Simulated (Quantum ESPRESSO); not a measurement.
## An isovalent swap in BeTe: field gradients

Host, cell and atoms relaxed with PBE and no dispersion term (field gradients by a PBE PAW density (pw.x of a modified build of Quantum ESPRESSO, JTH datasets) with the all-electron reconstruction of Petrilli and co-workers, 20 Ha, k-mesh 4×4×4 through Γ):

```json
[
 {"site": "Be (atoms 1, 3, 5, 7)", "site symmetry": "-43m", "Vzz (a.u.)": "0", "η_Q": "–", "∣C_Q∣ (MHz)": "0 (⁹Be)"},
 {"site": "Te (atoms 2, 4, 6, 8)", "site symmetry": "-43m", "Vzz (a.u.)": "under 0.02", "η_Q": "–", "∣C_Q∣ (MHz)": "–"}
]
```

Its cell: a = 5.6698 Å, b = 5.6698 Å, c = 5.6698 Å, α = 90.00°, β = 90.00°, γ = 90.00°.

Changed cell (atom 2 is the new one; 20 Ha, k-mesh 4×4×4 through Γ):

```xyz
8
Lattice="5.5516 0.0000 0.0000 0.0000 5.5516 0.0000 0.0000 0.0000 5.5516" Properties=species:S:1:pos:R:3 pbc="T T T"
Be     0.0573     0.0573     0.0573
Se     1.3879     1.3879     1.3879
Be     0.0573     2.7185     2.7185
Te     1.3879     4.1637     4.1637
Be     2.7185     0.0573     2.7185
Te     4.1637     1.3879     4.1637
Be     2.7185     2.7185     0.0573
Te     4.1637     4.1637     1.3879
```
The cell was made here from a computed Materials Project entry: one of 4 Te replaced by Se, cell and atoms relaxed (PBE without dispersion, pw.x of Quantum ESPRESSO, symmetry kept). The parent is BeTe in F-43m; whether this form has been observed was not checked. The swapped cell is a model, not a known phase. Stability against distortions was not tested.

Quadrupole moments taken as inputs (sizes, barn, from the tables of PySCF and pymatgen): ⁹Be 0.0529.

Convention: |Vzz| is the largest principal value, η_Q = (Vxx − Vyy)/Vzz, |C_Q| = |eQVzz/h|. Cores are frozen. Te had no test against all-electron runs. Spin–orbit coupling is left out, a limit on Te. The structure is static (0 K, no zero-point motion).

**Question.** What do the sites of the changed cell show?

**Answer.** 
```
site                   distance to atom 2 (Å)  Vzz (a.u.)   η_Q  ∣C_Q∣ (MHz)
---------------------  ----------------------  ----------  ----  -----------
Be (atoms 1, 3, 5, 7)                    2.30  under 0.02     –   under 0.25
Se (atom 2)                                 –           0     –            –
Te (atoms 4, 6, 8)                       3.93      -0.465  0.00            –
```
The swap repeats in every cell, so this is an ordered compound and not a dilute impurity.
